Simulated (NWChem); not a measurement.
## Atomisation of CH3IOSn

```
C
O 1 1.4082
H 1 1.1142 2 109.99
H 1 1.1142 3 107.21 2 -119.57
H 1 1.1151 3 108.02 4 -116.18
Sn 2 2.0165 1 133.01 3 121.07
I 6 2.7983 2 100.87 1 0.00
```
Charge 0, spin multiplicity 1.

Everything below was run with NWChem. All single points use one geometry, from PBE/def2-SVP with def2 effective core potentials on Sn, I, a minimum by its harmonic frequencies. It is one conformer; others weren't searched.

Basis set: def2-TZVP. The atomisation energy is electronic alone: no zero-point, thermal, spin-orbit or counterpoise terms. No value is extrapolated to the basis-set limit. Free atoms are single determinants with multiplicities Sn 3, I 2, O 3, C 3, H 2. Correlated methods freeze the same cores in atoms and molecule, 10 orbitals in all.

| method | atomisation energy (kcal/mol) | relative cost |
|---|---|---|
| B3LYP | 548.6 | 1 |
| BHandHLYP | 525.0 | under 3 |
| PBE0 | 550.1 | under 3 |
| PBE | 568.3 | under 3 |
| M06-2X | 542.9 | under 3 |
| HF | 377.5 | under 3 |
| MP2 | 545.6 | 4 |
| LC-wPBE (omega 0.3 per bohr) | 550.8 | 20 |

The values span 190.8 kcal/mol, from HF (lowest) to PBE (highest). Costs are rough ratios of processor time within this set of runs, SCF included, with B3LYP as 1. Costs are the molecule's.

Effective core potentials replace the inner electrons of Sn, I; spin-orbit coupling is left out. B3LYP has NWChem's definition, with VWN1-RPA local correlation. GW and range-separated runs recompute their integrals, the others keep them in memory, which bears on the times. The structure started from a generated list of species. No SCF solution was tested for a lower state. Open-shell Hartree-Fock references start from PBE0 orbitals; any time given for them includes that run.
